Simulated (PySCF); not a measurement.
Gas-phase reaction: 2 SiF3OH + SiH3 → 3 SiHF2 + H2O2

Method: PySCF energies (xtb for GFN2) plus ideal-gas RRHO corrections (1 bar). S°(298 K) at PBE0/def2-TZVP differs from the NASA 1993 table for H2O2 (-8 J/mol/K); whether the harmonic model or the table's entry is off was not settled. † marks an energy on the PBE0/def2-TZVP geometry and frequencies; other levels use their own. MP2 freezes the core. 6-31G* has spherical d functions here. Open shells (unrestricted): SiH3 (multiplicity 2), SiHF2 (multiplicity 2); the rest are closed-shell singlets. GFN2 has no spin-polarisation term. B3LYP is the form with VWN-RPA correlation. No R ln 2 is added for the mirror-image form of H2O2. SiF3OH, SiHF2: computed as isolated molecules; such fragments, hydroxides, amides, oligomers or adducts are transient or little studied in the gas. MP2 isn't extrapolated to the basis-set limit; its ΔH°(298 K) is 981.2 kJ in def2-SVP and 1014.1 kJ in def2-TZVPP. The harmonic model lacks anharmonicity and excited electronic states, which grow with temperature; levels with a mode under 35 cm⁻¹ are left out. Internal rotation in SiF3OH, H2O2 is treated as a harmonic vibration of one conformer, which makes the entropy rough. Warning, point group unlike the PBE0 one: H2O2 (GFN2-xTB).

| level | ΔE electronic, kJ | ΔH°(298 K), kJ | ΔS°(298 K), J/K | ΔG°(1200 K), kJ |
|---|---|---|---|---|
| B3LYP/6-31G* | 930 | 925 | 187 | 715 |
| B3LYP/def2-TZVP† | 939 | 934 | 193 | 716 |
| GFN2-xTB | 845 | 840 | 186 | 628 |
| M06-2X/def2-TZVP† | 1002 | 997 | 193 | 779 |
| MP2/def2-SVP† | 986 | 981 | 193 | 763 |
| MP2/def2-TZVPP† | 1019 | 1014 | 193 | 796 |
| PBE0/def2-QZVP† | 949 | 944 | 193 | 726 |
| PBE0/def2-SVP† | 931 | 926 | 193 | 708 |
| ωB97M-V/def2-TZVP† | 996 | 992 | 193 | 773 |
| ωB97X-V/def2-TZVP† | 978 | 973 | 193 | 755 |
ΔH° is lowest at GFN2-xTB and highest at MP2/def2-TZVPP†. No reference value is set beside these.
